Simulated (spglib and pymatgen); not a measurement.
**Zr₆NiCl₁₅ in Im-3m**

```cif
data_Cl30Ni2Zr12
_chemical_formula_sum 'Zr12 Ni2 Cl30'
_space_group_name_H-M_alt 'Im-3m'
_space_group_IT_number 229
_space_group_name_Hall '-I 4 2 3'
_cell_length_a 10.26450
_cell_length_b 10.26450
_cell_length_c 10.26450
_cell_angle_alpha 90.000
_cell_angle_beta 90.000
_cell_angle_gamma 90.000
loop_
_atom_site_label
_atom_site_type_symbol
_atom_site_symmetry_multiplicity
_atom_site_Wyckoff_symbol
_atom_site_fract_x
_atom_site_fract_y
_atom_site_fract_z
_atom_site_occupancy
Zr1 Zr 12 e 0.00000 0.00000 0.24169 1
Ni1 Ni 2 a 0.00000 0.00000 0.00000 1
Cl1 Cl 24 h 0.00000 0.24774 0.24774 1
Cl2 Cl 6 b 0.00000 0.00000 0.50000 1
```

How many optical modes are there at Γ, of which symmetry, and which show in IR and Raman spectra?

Point group m-3m, 22 atoms in the primitive cell, 66 modes. Γ = 2A1g + A2g + 3Eg + 3T1g + 3T2g + A2u + Eu + 8T1u + 4T2u. Acoustic: T1u. IR active: 7T1u. Raman active: 2A1g + 3Eg + 3T2g. Silent: A2g + 3T1g + A2u + Eu + 4T2u. (Labels as in phonopy's character tables, standard setting.)

Coordinates from mp-653981 of the Materials Project (computed, not measured). Analysis: spglib and pymatgen, 0.01 Å.
